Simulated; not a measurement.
## Bethe-Salpeter calculation for WSe2 (P6_3/mmc)

Wanted: the optical gap of WSe2 (P6_3/mmc), as against its quasiparticle gap.

Method: G0W0 and the Bethe-Salpeter equation on PBE, plane waves, PAW.

The database entry behind the starting cell differs from later determinations by our own check (a about 0.2 % long), so it need not match the best structure at ambient conditions.

### 1. Set-up

Symmetry: P6_3/mmc, No. 194, hexagonal system. The conventional cell has a = 3.290 Å, b = 3.290 Å, c = 12.970 Å, α = 90.00°, β = 90.00°, γ = 120.00°. W has 6 Se at 2.53 Å nearest. Se has 3 W at 2.53 Å nearest. Farther neighbours and most contacts between anions are not listed.

The cell and positions come from the Crystallography Open Database and are kept as given unless a step says otherwise. Spin-orbit coupling is left out unless a step names it.

### 2. The shift of the conduction bands

G0W0 replaces the xc potential by the self-energy, built once from these orbitals. Only a window of levels is corrected, while the sums run over the empty bands that the input names. This step takes PAW set soft_1 files.

This step: G0W0 on PBE, plane waves, PAW; PAW set soft_1.

Contents of input.yaml:

```yaml
crystal:
  lattice:
    - [3.29, 0.0, 0.0]
    - [-1.645, 2.8492235785, 0.0]
    - [0.0, 0.0, 12.97]
  atoms:
    - { symbol: W, position: [0.3333333333, 0.6666666667, 0.25] }
    - { symbol: W, position: [0.6666666667, 0.3333333333, 0.75] }
    - { symbol: Se, position: [0.3333333333, 0.6666666667, 0.621] }
    - { symbol: Se, position: [0.6666666667, 0.3333333333, 0.121] }
    - { symbol: Se, position: [0.3333333333, 0.6666666667, 0.879] }
    - { symbol: Se, position: [0.6666666667, 0.3333333333, 0.379] }
kpoints:
  mp_grid: { grid: [6, 6, 2] }
hamiltonian:
  xc: pbe
  pseudopotentials: { kind: paw, paw: { folder: soft_1 } }
scf:
  occupations: { method: fixed }
gw:
  n_empty_bands: 507
  ecut_chi: 150.0
  qp_bands: [v2, c2]
  qp_kpoints: band_edges
  screening: { model: contour_deformation }
```

Command:

```bash
$ dft run input.yaml --threads 3 --pin off --max-ram 92160MiB --backend cuda --events-out ev --progress --plain --runs-dir out --devices 1 --max-vram 13GiB
```

Numbers of over 12 decimals in the logs are rounded to 6 here.

Log:

```text
GPUs: using 1 of 1 available (devices: 1).
Engine: dft, x86_64-unknown-linux-gnu
Pseudopotentials: kind: paw
Pseudopotential: W, paw, valence charge 14, recommended cutoff 420 eV (normal), soft_1/W.paw
Pseudopotential: Se, paw, valence charge 16, recommended cutoff 420 eV (normal), soft_1/Se.paw
Functional definition: PBE
  parameter kappa = 0.804
  parameter beta = 0.066725
  exchange = pbe_x(kappa = kappa, mu = beta*pi^2/3)
  correlation = pbe_c(beta = beta)
device memory: the entry about to start is reckoned to put 2.5 GiB on a device that reports 34.0 GiB free (of which the cap on the GPU budget leaves the run 13.0 GiB)
GPU FFT provider: cuFFT
GPU libraries: cuBLAS 13.8.2, cuFFT 12.4.0, cuSOLVER 12.3.4
Crystal: 6 atoms, lattice volume = 121.580 Å³
Basis set: ecut = 420 eV, 2419 PW (Γ)
Bands: 56, of which v1, the nominal top of the filled ones, is band 46 counted from 1 (45 counted from 0)
Symmetry: 24 space group operations
Space group: P63/mmc (ITA 194), of the structure as read, at distance tolerance 5.0e-5 Å
k-points: 14 of 72
Non-local potential: W, projectors of the file, l = 0: 3, l = 1: 2, l = 2: 2, l = 3: 1
Non-local potential: Se, projectors of the file, l = 0: 2, l = 1: 2, l = 2: 3, l = 3: 1
PAW form: soft (Blöchl's): semilocal exchange-correlation on the pseudo side does not see the compensation charge
PAW one-centre angular grid: W, 590 points (default); XC on 64 Gauss nodes
PAW one-centre angular grid: Se, 590 points (default); XC on 64 Gauss nodes
Initial density: superposition of atomic densities (chi_scale 0.1, normalization cell, long waves kept (reshape's long-wave potential 0.04 eV rms))
[...]
gw.qp_kpoints: band_edges: 10 of 14 stored k-points solved, in 1 pass; an edge of the gap read off the rows below is read off those points alone
    valence top: of the k-points left out ik 7 came nearest to being solved in a further pass, in band 45 (counted from 1, as in the quasiparticle table): it holds the edge there only if its correction is more favourable than any solved in that band by at least 1.265 eV; those differ by 0.307 eV
    conduction bottom: of the k-points left out ik 4 came nearest to being solved in a further pass, in band 47 (counted from 1, as in the quasiparticle table): it holds the edge there only if its correction is more favourable than any solved in that band by at least 0.577 eV; those differ by 0.105 eV
    ik  band        ε_KS         Σx   Σc(E_QP)       V_xc       Z   E_QP_lin       E_QP  E_QP is
     0    45     11.5078   -18.1619     1.6235   -15.9522  0.7682    10.9156    10.9216  root
     0    46     12.5761   -19.3869     0.3720   -18.7638  0.7523    12.3243    12.3250  root
     0    47     15.2155   -13.8816    -4.1904   -18.2172  0.7556    15.3610    15.3606  root
     0    48     15.2155   -13.8816    -4.1904   -18.2172  0.7556    15.3610    15.3606  root
     1    45     12.3595   -19.0873     0.6123   -18.1698  0.7543    12.0531    12.0542  root
     1    46     12.3595   -19.0873     0.6123   -18.1698  0.7543    12.0531    12.0542  root
     1    47     15.2210   -13.8407    -4.1769   -18.1528  0.7546    15.3565    15.3562  root
     1    48     15.2210   -13.8407    -4.1769   -18.1528  0.7546    15.3565    15.3562  root
[...]
13    45     12.2385   -18.3710     0.3720   -17.7201  0.7521    11.9587    11.9596  root
    13    46     12.2385   -18.3710     0.3720   -17.7201  0.7521    11.9587    11.9596  root
    13    47     13.9043   -15.5629    -3.9632   -19.6798  0.7450    14.0583    14.0579  root
    13    48     13.9043   -15.5629    -3.9632   -19.6798  0.7450    14.0583    14.0579  root
[key lines of the parts left out:]
SCF converged after 9 iterations
Free energy (F): -42651.440017 eV
Fermi energy:    12.576123 eV
```

Elapsed: 40 s, on 1 × NVIDIA H100 80GB HBM3 (shared by 6 runs) with 3 threads of AMD EPYC 7R13 (Zen 3), shared host; peak memory 2 GiB; 51 s of CPU time.

The column dr2 measures how far the density is from self-consistency, as an energy; F and HF (Harris–Foulkes) agree once it is small.

This step gave:

```yaml
bands_summed: 553
rpa_eps_infinity_on_this_mesh_eigenvalues: 7.121, 15.30, 15.30
plane_waves_in_the_screening_matrix: 523
q_points_in_the_mesh: 72
g0w0_gap_on_the_mesh: 1.276 eV
k_of_the_valence_top: 0, 0, 0
k_of_the_conduction_bottom: 0.1667, 0.1667, 0
starting_gap_on_the_mesh: 0.9759 eV
z_at_the_valence_top: 0.7523
z_at_the_conduction_bottom: 0.7640
least_direct_g0w0_gap_on_the_computed_points: 1.944 eV
```

The gap on the mesh goes from 0.98 eV to 1.28 eV, a correction of +0.30 eV. Between the two edge states, bare exchange in place of the xc potential would open the gap by 4.34 eV, and correlation takes back 4.04 eV.

The least gap on the mesh changes by +0.300 eV and the levels at the start's least direct gap part by 0.419 eV; the latter is taken as a rigid shift (scissors) of the empty bands in the next step.

### 3. Excitons and spectrum

Light makes an electron and a hole together. The Bethe-Salpeter equation adds their screened attraction and their exchange, in a window of bands around the gap. The screening is rebuilt for this mesh, statically, with 197 empty bands and 150 eV, which need not match the G0W0 run that gave the shift.

This step: Bethe-Salpeter equation with static RPA screening on PBE, plane waves, PAW; PAW set soft_1.

input.yaml: that of step 2 with these lines changed.

```diff
@@ -20,6 +20,14 @@
 gw:
-  n_empty_bands: 507
-  ecut_chi: 150.0
-  qp_bands: [v2, c2]
-  qp_kpoints: band_edges
-  screening: { model: contour_deformation }
+  n_empty_bands: 197
+  ecut_chi: 150
+  qp_bands: [v1, c1]
+  qp_kpoints: []
+  bse:
+    transition_bands: [v12, c6]
+    qp_source: scissors
+    spin: both
+    broadening: 0.15
+    e_max: 8
+    de: 0.05
+    n_excitons: 12
+    scissors: 0.419
```

Log:

```text
GPUs: using 1 of 1 available (devices: 1).
[...]
GPU FFT provider: cuFFT
GPU libraries: cuBLAS 13.8.2, cuFFT 12.4.0, cuSOLVER 12.3.4
Crystal: 6 atoms, lattice volume = 121.580 Å³
Basis set: ecut = 420 eV, 2419 PW (Γ)
Bands: 56, of which v1, the nominal top of the filled ones, is band 46 counted from 1 (45 counted from 0)
Symmetry: 24 space group operations
[...]
k-points: 14 of 72
[...]
GPU buffer pool allocated for 51840 grid points (all kernels)
[...]
SCF iter   1: F=—  HF=-42652.436899 eV  |F-HF|=—  |Δ(HF+E_count)|=         —  Δρ=3.59e-2  dr2=5.38e0  ethr=3.10e-3  ⟨swp⟩=4.9  Hψ=2428  notcnv=0  defer=76
[...]
SCF iter   9: F=-42651.440017 eV  HF=-42651.440017 eV  |F-HF|=3.36e-8  |Δ(HF+E_count)|=   3.28e-6  Δρ=9.12e-6  dr2=6.79e-8  ethr=1.09e-10  ⟨swp⟩=9.3  Hψ=2922  notcnv=0
SCF 1 converged in 9 iterations: F = -42651.440017 eV  dr2 = 6.79e-8
[...]
NSCF: frozen V_eff on 14 k-points
[...]
G₀W₀ screening: q 1/14
[... further progress lines ...]
BSE kernel: spin channel 1/2
BSE solve: spin channel 1/2
BSE kernel: spin channel 2/2
BSE solve: spin channel 2/2
SCF converged after 9 iterations
Free energy (F): -42651.440017 eV
[...]
Internal energy: -42651.440017 eV  (E = F + TS)
E sigma→0 (E₀):  -42651.440017 eV
Fermi energy:    12.576123 eV
[...]
--- Band table (eV; the first three rows and the last of 14) ---
  k-point 0: bands = [... 42 lower, 11.0759, 11.4717, 11.5078, 12.5761, 15.2155, 15.2155, 15.2660, 15.2660, ... 6 higher]
  k-point 1: bands = [... 42 lower, 11.0483, 11.0483, 12.3595, 12.3595, 15.2210, 15.2210, 15.2210, 15.2210, ... 6 higher]
  k-point 2: bands = [... 42 lower, 10.7299, 11.4907, 11.5224, 11.9074, 14.2299, 14.7628, 14.8354, 14.9062, ... 6 higher]
  k-point 13: bands = [... 42 lower, 9.8412, 9.8412, 12.2385, 12.2385, 13.9043, 13.9043, 15.0087, 15.0087, ... 6 higher]
--- G₀W₀: static screening alone, 72 q-points, 197 empty bands' worth ---
[...]
no quasiparticle row is asked (gw.qp_kpoints: []): no self-energy is formed
--- BSE, the full Hamiltonian: transition bands 35..52 (1-based), QP source scissors Δ = 0.4190 eV, η = 0.1500 eV ---
  direct gap over the transition bands E_g = 1.9444 eV
  independent-particle ε₂ (isotropic): the first peak in photon energy that reaches 0.5 of the largest value on the photon grid stands at 3.1000 eV
  singlet: D = 5220 transitions (at most N_k N_v N_c = 72·13·8), matrices of 18.18 MB by symmetry, their asymmetry as assembled 3.19e-13
    solver: dense (5220 poles)
    ε₂ (isotropic): the first peak in photon energy that reaches 0.5 of the largest value on the photon grid stands at 1.8000 eV
    lowest excitons Ω (binding E_g − Ω): Ω1 = 1.7862 eV (0.1582 eV) Ω2 = 1.7862 eV (0.1582 eV) Ω3 = 1.7863 eV (0.1582 eV)
  triplet (exchange-off; dark — its exciton energies are the physical product): D = 5220 transitions (at most N_k N_v N_c = 72·13·8), matrices of 18.18 MB by symmetry, their asymmetry as assembled 3.19e-13
    solver: dense (5220 poles)
[...]
```

Run time: 34 s. Hardware: 1 × NVIDIA H100 80GB HBM3 (shared by 6 runs) with 3 threads; peak memory 2 GiB; 67 s of CPU time.

Numbers from this step:

* RPA ε∞ on this mesh (eigenvalues): 7.117, 15.28, 15.28
* lowest singlet exciton: 1.786 eV
* binding of the lowest state below the direct gap: 0.1582 eV
* first strong exciton (over a fiftieth of the strongest listed): 1.786 eV
* direct gap of the transition levels: 1.944 eV
* transitions in the window: 5220
* lowest triplet exciton: 1.753 eV
* triplet binding: 0.1913 eV

The binding is 0.88 times the screened Coulomb term of one mesh cell (0.18 eV), so it is not shown settled. The estimate is rough where screening is anisotropic.

The lowest singlet stands at 1.786 eV, 0.158 eV under the least direct gap on its mesh.

Singlet. Exciton lines, with heights relative to the strongest:

```csv
position (eV),lines merged,label,"weight, relative"
1.786,4,binding 0.158 eV,100
1.942,4,binding 0.002 eV,39
1.972,4,0.027 eV above the gap,0.0
```

Labels count from the least direct gap. A state built on deeper or higher bands can be bound though it lies near or above that gap.

The ε₂ has structure finer than the step of the table below, so its rows give means over 0.25 eV, whole bins alone (the curve runs from 0 to 8 eV). Peaks (eV: height): BSE xx=yy 1.800: 12.4, 3.700: 22.5, 4.500: 14.7, 5.650: 10.5; BSE zz 2.900: 8.09, 3.750: 5.23, 4.450: 5.28, 5.900: 4.27; no interaction, no local fields xx=yy 2.100: 12.2, 3.950: 23.6, 4.700: 16.2, 5.900: 12.4; no interaction, no local fields zz 3.100: 7.08, 4.650: 11.9, 5.750: 13.0.

Lorentzian half-width 0.15 eV; transition window only. Limits: finite bands, cutoff and mesh; no spin-orbit coupling; exciton not shown settled in the k mesh. Table of ε₂ by photon energy; means over each step:

```csv
photon energy (eV),BSE xx=yy,BSE zz,"no interaction, no local fields xx=yy","no interaction, no local fields zz"
0.25,0.117,0.0198,0.0863,0.0221
0.50,0.251,0.0411,0.183,0.0454
0.75,0.433,0.0659,0.305,0.0717
1.00,0.727,0.0972,0.482,0.103
1.25,1.34,0.140,0.784,0.143
1.50,3.40,0.205,1.47,0.198
1.75,10.2,0.317,3.96,0.283
2.00,8.88,0.564,10.3,0.438
2.25,8.28,1.35,8.98,0.849
2.50,11.9,3.03,7.82,1.96
2.75,17.1,7.17,10.6,3.78
3.00,18.7,6.48,15.7,6.53
3.25,18.0,2.95,16.0,4.96
3.50,20.0,3.55,17.0,4.29
3.75,20.9,4.88,17.6,5.67
4.00,13.7,3.76,21.5,5.92
4.25,12.3,4.06,13.4,5.97
4.50,14.4,4.68,13.5,9.47
4.75,10.9,2.88,15.8,11.7
5.00,7.59,2.47,12.7,10.3
5.25,6.54,2.54,9.12,10.4
5.50,8.30,2.20,7.07,11.5
5.75,8.93,3.33,10.1,12.6
6.00,6.19,3.86,11.1,10.1
6.25,4.75,3.02,7.43,6.70
6.50,4.27,3.09,6.24,7.25
6.75,3.60,2.70,5.01,6.31
7.00,3.32,2.50,4.62,4.56
7.25,2.29,2.60,3.62,3.72
7.50,1.48,2.56,2.58,4.29
7.75,1.01,3.20,1.76,3.05
```

Lorentzian half-width 0.15 eV; transition window only. ε₁ against photon energy:

```csv
photon energy (eV),BSE xx=yy,BSE zz,"no interaction, no local fields xx=yy","no interaction, no local fields zz"
0.0,13.1,4.98,12.2,6.40
0.5,13.5,5.04,12.5,6.48
1.0,14.9,5.26,13.5,6.72
1.5,19.1,5.73,16.1,7.19
2.0,12.4,6.77,18.0,8.13
2.5,16.7,8.71,14.6,9.79
3.0,8.53,1.68,15.0,8.85
3.5,6.28,4.34,7.99,8.12
4.0,-4.89,2.24,0.00159,6.93
4.5,-2.99,1.16,2.04,9.61
5.0,-4.87,1.83,-5.79,2.47
5.5,-1.25,2.45,-2.86,2.01
6.0,-6.18,1.52,-6.12,-4.26
6.5,-5.12,1.66,-5.85,-3.09
7.0,-5.13,1.89,-5.08,-4.32
7.5,-4.40,2.31,-5.62,-3.41
8.0,-3.30,2.53,-4.43,-3.18
```

### 4. The same with G0W0 levels in place of the rigid shift

Each level now takes its own G0W0 correction in place of one rigid shift; window or cutoffs may differ too, as the input shows.

input.yaml: that of step 3 with these lines changed.

```diff
@@ -20,14 +20,13 @@
 gw:
-  n_empty_bands: 197
+  n_empty_bands: 362
   ecut_chi: 150
   qp_bands: [v1, c1]
-  qp_kpoints: []
+  screening: { model: contour_deformation }
   bse:
-    transition_bands: [v12, c6]
-    qp_source: scissors
+    transition_bands: [v6, c6]
+    qp_source: gw
     spin: both
     broadening: 0.15
-    e_max: 8
+    e_max: 6
     de: 0.05
     n_excitons: 12
-    scissors: 0.419
```

Log:

```text
GPUs: using 1 of 1 available (devices: 1).
[...]
GPU FFT provider: cuFFT
GPU libraries: cuBLAS 13.8.2, cuFFT 12.4.0, cuSOLVER 12.3.4
Crystal: 6 atoms, lattice volume = 121.580 Å³
Basis set: ecut = 420 eV, 2419 PW (Γ)
Bands: 56, of which v1, the nominal top of the filled ones, is band 46 counted from 1 (45 counted from 0)
Symmetry: 24 space group operations
[...]
k-points: 14 of 72
[...]
GPU buffer pool allocated for 51840 grid points (all kernels)
[...]
SCF iter   1: F=—  HF=-42652.436899 eV  |F-HF|=—  |Δ(HF+E_count)|=         —  Δρ=3.59e-2  dr2=5.38e0  ethr=3.10e-3  ⟨swp⟩=4.9  Hψ=2428  notcnv=0  defer=76
[...]
SCF iter   9: F=-42651.440017 eV  HF=-42651.440017 eV  |F-HF|=3.36e-8  |Δ(HF+E_count)|=   3.28e-6  Δρ=9.12e-6  dr2=6.79e-8  ethr=1.09e-10  ⟨swp⟩=9.3  Hψ=2922  notcnv=0
SCF 1 converged in 9 iterations: F = -42651.440017 eV  dr2 = 6.79e-8
[...]
0    43     11.0759   -20.0809     1.2656   -18.5348  0.7555    10.7940    10.7953  root
     0    44     11.4717   -18.1583     1.0360   -16.8799  0.7425    11.2281    11.2293  root
     0    45     11.5078   -18.1619     1.6937   -15.9522  0.7683    10.9873    10.9919  root
     0    46     12.5761   -19.3869     0.4538   -18.7638  0.7524    12.4064    12.4067  root
     0    47     15.2155   -13.8816    -4.1082   -18.2172  0.7557    15.4438    15.4428  root
     0    48     15.2155   -13.8816    -4.1082   -18.2172  0.7557    15.4438    15.4428  root
[...]
13    49     15.0087   -12.5102    -4.2623   -16.9710  0.7606    15.2080    15.2073  root
    13    50     15.0087   -12.5102    -4.2623   -16.9710  0.7606    15.2080    15.2073  root
    13    51     15.7790   -14.8576    -4.8940   -19.9440  0.7084    15.9732    15.9714  root
    13    52     15.7790   -14.8576    -4.8940   -19.9440  0.7084    15.9732    15.9714  root
[...]
direct gap over the transition bands E_g = 1.9524 eV
[...]
solver: dense (2610 poles)
[...]
solver: dense (2610 poles)
[...]
[key lines of the parts left out:]
SCF converged after 9 iterations
Free energy (F): -42651.440017 eV
Fermi energy:    12.576123 eV
```

It took 64 s on 1 × NVIDIA H100 80GB HBM3 (shared by 6 runs) with 3 threads; peak memory 2.1 GiB.

Numbers from this step:

- RPA ε∞ on this mesh (eigenvalues): 7.120, 15.29, 15.29
- lowest singlet exciton: 1.798 eV
- binding of the lowest state below the direct gap: 0.1544 eV
- first strong exciton (over a fiftieth of the strongest listed): 1.798 eV
- direct gap of the transition levels: 1.952 eV
- transitions in the window: 2610
- lowest triplet exciton: 1.767 eV
- triplet binding: 0.1858 eV

The binding is 0.86 times the screened Coulomb term of one mesh cell (0.18 eV), so it is not shown settled. The estimate is rough where screening is anisotropic.

The lowest singlet stands at 1.798 eV, 0.154 eV under the least direct gap on its mesh; the first exciton run gave 1.786 eV and 0.158 eV.

The ε₂ has structure finer than the step of the table below, so its rows give means over 0.2 eV, whole bins alone (the curve runs from 0 to 6 eV). Peaks (eV: height): BSE xx=yy 1.80: 11.4, 2.90: 17.9, 3.80: 19.2; BSE zz 2.90: 8.42, 4.05: 4.73, 4.75: 4.43; no interaction, no local fields xx=yy 2.10: 12.0, 3.10: 17.1, 4.15: 19.2, 5.05: 14.4; no interaction, no local fields zz 3.10: 7.22, 4.85: 11.5.

Lorentzian half-width 0.15 eV; transition window only. Limits: finite bands, cutoff and mesh; no spin-orbit coupling; coarse k mesh; exciton not shown settled in the k mesh. The ε₂ by photon energy; means over each step:

```csv
photon energy (eV),BSE xx=yy,BSE zz,"no interaction, no local fields xx=yy","no interaction, no local fields zz"
0.2,0.0838,0.0134,0.0647,0.0131
0.4,0.176,0.0274,0.134,0.0268
0.6,0.287,0.0429,0.215,0.0415
0.8,0.434,0.0607,0.317,0.0582
1.0,0.656,0.0823,0.455,0.0777
1.2,1.04,0.110,0.667,0.102
1.4,1.91,0.148,1.04,0.133
1.6,4.73,0.204,1.88,0.176
1.8,10.5,0.301,4.54,0.243
2.0,9.21,0.510,9.89,0.364
2.2,8.52,1.11,10.9,0.670
2.4,9.40,1.50,8.43,1.39
2.6,12.3,2.14,7.87,1.42
2.8,16.7,5.73,11.3,2.24
3.0,16.8,7.16,15.0,5.70
3.2,14.1,4.97,15.6,6.02
3.4,12.5,3.46,14.6,4.81
3.6,14.8,3.29,12.9,4.61
3.8,18.5,3.17,12.5,4.54
4.0,15.9,4.37,16.7,4.26
4.2,13.9,3.47,18.5,5.77
4.4,11.9,3.18,14.3,5.41
4.6,11.0,4.05,12.2,6.84
4.8,12.3,4.21,12.7,10.6
5.0,9.85,2.94,14.0,9.46
5.2,6.66,2.44,12.6,5.34
5.4,5.61,2.61,8.51,4.24
5.6,4.19,2.51,6.07,4.57
5.8,5.32,2.40,4.38,3.76
```

(Part 1 of 2 ends here.)

[Paths, hosts, dates, memory and timing lines, banners, echoed tables and standing remarks are left out of the program output.]

[Logs are printed without paths, hosts, clocks, repeated set-up lines and the standing remarks that a program may print on its own settings, such as how far it seeks lower states.]

[Runs of the session that timed out or met a known fault of the program may be left out.]

[Cells called generated may have been cut or substituted from an entry of the Crystallography Open Database or the Materials Project.]

[Hosts, paths, dates, database ids (printed as entryN), source tags and the programs' standing remarks are cut or masked in the printed files.]
